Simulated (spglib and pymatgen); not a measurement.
Space group P-62m (No. 189); a = b = 7.6744 Å, c = 4.0310 Å, α = β = 90.00°, γ = 120.00°

```tsv
atom	site	symmetry	x	y	z
Y	3g	m2m	0.4058	0.4058	0.5000
In	3f	m2m	0.0000	0.2584	0.0000
Au	1b	-62m	0.0000	0.0000	0.5000
Au	2c	-6..	0.3333	0.6667	0.0000
```

### Question
Generate every atomic position in the conventional cell.

### Answer
9 atoms, in fractional coordinates:

```tsv
atom	x	y	z
Y	0.0000	0.5942	0.5000
Y	0.4058	0.4058	0.5000
Y	0.5942	0.0000	0.5000
In	0.0000	0.2584	0.0000
In	0.2584	0.0000	0.0000
In	0.7416	0.7416	0.0000
Au	0.0000	0.0000	0.5000
Au	0.3333	0.6667	0.0000
Au	0.6667	0.3333	0.0000
```

Coordinates from mp-621176 of the Materials Project (computed, not measured). Worked out with spglib and pymatgen to 0.01 Å.
